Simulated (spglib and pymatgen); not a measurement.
Space group R-3m, hexagonal axes (No. 166); a = b = 2.993 Å, c = 18.559 Å, α = β = 90.00°, γ = 120.00°

```csv
atom,site,symmetry,x,y,z
Cr,3b,-3m,0.0000,0.0000,0.5000
Ag,3a,-3m,0.0000,0.0000,0.0000
O,6c,3m,0.0000,0.0000,0.1131
```

The cell is strained by -2 % along [010]; perpendicular directions and fractional coordinates are kept.

Problem. Which space group has the crystal after this change?

Solution. Monoclinic, point group 2/m (order 4, from 12), Pearson symbol mS8. Sites in one of the equivalent settings:

Space group C2/m (No. 12); a = 5.184 Å, b = 2.933 Å, c = 6.423 Å, α = 90.00°, β = 105.61°, γ = 90.00°

```json
[
 {"atom": "Cr", "site": "2d", "symmetry": "2/m", "x": "0.0000", "y": "0.5000", "z": "0.5000"},
 {"atom": "Ag", "site": "2a", "symmetry": "2/m", "x": "0.0000", "y": "0.0000", "z": "0.0000"},
 {"atom": "O", "site": "4i", "symmetry": "m", "x": "0.1131", "y": "0.0000", "z": "0.3392"}
]
```

Structure: Materials Project mp-19378, relaxed with DFT. (spglib and pymatgen; tolerance 0.01 Å.)
